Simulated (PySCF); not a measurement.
Gas-phase reaction: P + H2 = PH2

Method: PySCF energies (xtb for GFN2) plus ideal-gas RRHO corrections (1 bar). † marks an energy on the PBE0/def2-TZVP geometry and frequencies; other levels use their own. CCSD(T) freezes the core. 6-31G* has spherical d functions here. Open shells (unrestricted): P (multiplicity 4), PH2 (multiplicity 2); the rest are closed-shell singlets. GFN2 has no spin-polarisation term. B3LYP is the form with VWN-RPA correlation. PH2: computed as isolated molecules; such fragments, hydroxides, amides, oligomers or adducts are transient or little studied in the gas. CCSD(T) isn't extrapolated to the basis-set limit; its ΔH°(298 K) is -146.6 kJ in def2-SVP and -167.3 kJ in def2-TZVPP. The harmonic model lacks anharmonicity and excited electronic states, which grow with temperature; levels with a mode under 35 cm⁻¹ are left out.

ΔH° and ΔS° at 298 K: B3LYP/6-31G* -182 kJ, -81 J/K; BLYP/def2-TZVP† -197 kJ, -81 J/K; CCSD(T)/def2-SVP† -147 kJ, -81 J/K; CCSD(T)/def2-TZVPP† -167 kJ, -81 J/K; GFN2-xTB -303 kJ, -82 J/K; HF/def2-TZVP† -100 kJ, -81 J/K.

Q: With the heat capacities included, give log10 K (1 bar) at 600, 800, 1200, 1600, 1800 K from B3LYP/6-31G*, BLYP/def2-TZVP†, CCSD(T)/def2-SVP†, CCSD(T)/def2-TZVPP†, GFN2-xTB, HF/def2-TZVP†.

A: 
```
T (K)  B3LYP/6-31G*  BLYP/def2-TZVP†  CCSD(T)/def2-SVP†  CCSD(T)/def2-TZVPP†  GFN2-xTB  HF/def2-TZVP†
-----  ------------  ---------------  -----------------  -------------------  --------  -------------
600            11.5             12.7                8.4                 10.2      21.9            4.3
800             7.4              8.4                5.1                  6.4      15.2            2.0
1200            3.3              3.9                1.8                  2.7       8.5           -0.3
1600            1.3              1.7                0.1                  0.8       5.1           -1.4
1800            0.6              1.0               -0.5                  0.1       4.0           -1.8
```
